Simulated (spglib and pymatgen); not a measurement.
Space group Fm-3m (No. 225); a = b = c = 10.6763 Å, α = β = γ = 90.00°

```tsv
atom	site	symmetry	x	y	z
Rb	8c	-43m	0.2500	0.2500	0.2500
Li	4b	m-3m	0.5000	0.5000	0.5000
Ce	4a	m-3m	0.0000	0.0000	0.0000
Cl	24e	4m.m	0.0000	0.0000	0.2567
```

Task: List the strongest reflections for Cu Kα1 radiation (λ = 1.54056 Å).

Result: Simulated powder pattern, Cu Kα1, λ = 1.54056 Å (kinematic, ideal powder, no thermal factors, no anomalous dispersion; the 30 strongest lines at most, above 1 %, up to 2θ = 90°):

```json
[
 {"2θ (°)": "14.36", "I/Imax (%)": "53", "hkl": "(111)"},
 {"2θ (°)": "16.59", "I/Imax (%)": "4.4", "hkl": "(200)"},
 {"2θ (°)": "23.55", "I/Imax (%)": "100", "hkl": "(220)"},
 {"2θ (°)": "27.69", "I/Imax (%)": "42", "hkl": "(311)"},
 {"2θ (°)": "28.95", "I/Imax (%)": "44", "hkl": "(222)"},
 {"2θ (°)": "33.55", "I/Imax (%)": "98", "hkl": "(400)"},
 {"2θ (°)": "36.66", "I/Imax (%)": "23", "hkl": "(331)"},
 {"2θ (°)": "37.65", "I/Imax (%)": "1.5", "hkl": "(420)"},
 {"2θ (°)": "41.40", "I/Imax (%)": "47", "hkl": "(422)"},
 {"2θ (°)": "44.04", "I/Imax (%)": "13", "hkl": "(511)+(333)"},
 {"2θ (°)": "48.18", "I/Imax (%)": "66", "hkl": "(440)"},
 {"2θ (°)": "50.53", "I/Imax (%)": "13", "hkl": "(531)"},
 {"2θ (°)": "54.30", "I/Imax (%)": "22", "hkl": "(620)"},
 {"2θ (°)": "56.47", "I/Imax (%)": "5.6", "hkl": "(533)"},
 {"2θ (°)": "57.19", "I/Imax (%)": "15", "hkl": "(622)"},
 {"2θ (°)": "59.98", "I/Imax (%)": "22", "hkl": "(444)"},
 {"2θ (°)": "62.03", "I/Imax (%)": "7.3", "hkl": "(711)+(551)"},
 {"2θ (°)": "65.36", "I/Imax (%)": "25", "hkl": "(642)"},
 {"2θ (°)": "67.31", "I/Imax (%)": "11", "hkl": "(731)+(553)"},
 {"2θ (°)": "70.51", "I/Imax (%)": "10.0", "hkl": "(800)"},
 {"2θ (°)": "72.39", "I/Imax (%)": "4.1", "hkl": "(733)"},
 {"2θ (°)": "75.50", "I/Imax (%)": "12", "hkl": "(822)+(660)"},
 {"2θ (°)": "77.34", "I/Imax (%)": "4.8", "hkl": "(751)+(555)"},
 {"2θ (°)": "77.95", "I/Imax (%)": "5.6", "hkl": "(662)"},
 {"2θ (°)": "80.38", "I/Imax (%)": "28", "hkl": "(840)"},
 {"2θ (°)": "82.19", "I/Imax (%)": "5.6", "hkl": "(753)+(911)"},
 {"2θ (°)": "85.19", "I/Imax (%)": "6.3", "hkl": "(664)"},
 {"2θ (°)": "86.98", "I/Imax (%)": "2.5", "hkl": "(931)"},
 {"2θ (°)": "89.97", "I/Imax (%)": "22", "hkl": "(844)"}
]
```

Coordinates from mp-1110683 of the Materials Project (computed, not measured). Analysis: spglib and pymatgen, 0.01 Å.
